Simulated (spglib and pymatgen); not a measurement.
Simulated powder pattern, Fe Kα, λ = 1.93735 Å (kinematic, ideal powder, no thermal factors, no anomalous dispersion; the 14 strongest lines at most, above 1 %, up to 2θ = 90°):

```json
[
 {"2θ (°)": "9.93", "I/Imax (%)": "13"},
 {"2θ (°)": "19.94", "I/Imax (%)": "16"},
 {"2θ (°)": "31.35", "I/Imax (%)": "100"},
 {"2θ (°)": "39.27", "I/Imax (%)": "34"},
 {"2θ (°)": "40.51", "I/Imax (%)": "10"},
 {"2θ (°)": "44.42", "I/Imax (%)": "29"},
 {"2θ (°)": "50.06", "I/Imax (%)": "41"},
 {"2θ (°)": "56.33", "I/Imax (%)": "17"},
 {"2θ (°)": "60.26", "I/Imax (%)": "17"},
 {"2θ (°)": "66.27", "I/Imax (%)": "15"},
 {"2θ (°)": "82.06", "I/Imax (%)": "15"},
 {"2θ (°)": "84.10", "I/Imax (%)": "12"},
 {"2θ (°)": "85.70", "I/Imax (%)": "8.8"},
 {"2θ (°)": "86.66", "I/Imax (%)": "8.2"}
]
```

### Question
Pick the candidate that matches the pattern.
A. CsSmS2, R-3m, hexagonal axes (No. 166), a = b = 4.1729 Å, c = 24.3148 Å, α = β = 90.00°, γ = 120.00°
B. Sm2SO2, P-3m1 (No. 164), a = b = 3.9031 Å, c = 6.7336 Å, α = β = 90.00°, γ = 120.00°
C. BiSI, Pnma (No. 62), a = 8.7462 Å, b = 4.1967 Å, c = 10.6083 Å, α = β = γ = 90.00°
D. SmSI, R-3m, hexagonal axes (No. 166), a = b = 4.5794 Å, c = 33.5774 Å, α = β = 90.00°, γ = 120.00°

### Answer
D, SmSI, R-3m, hexagonal axes (No. 166), a = b = 4.5794 Å, c = 33.5774 Å, α = β = 90.00°, γ = 120.00°

Other candidates: Sm2SO2, DFT-relaxed, Materials Project mp-5598; BiSI, DFT-relaxed, Materials Project mp-23514; CsSmS2, DFT-relaxed, Materials Project mp-9082.

Structure: Materials Project mp-541073, relaxed with DFT. By spglib and pymatgen, symprec 0.01 Å.
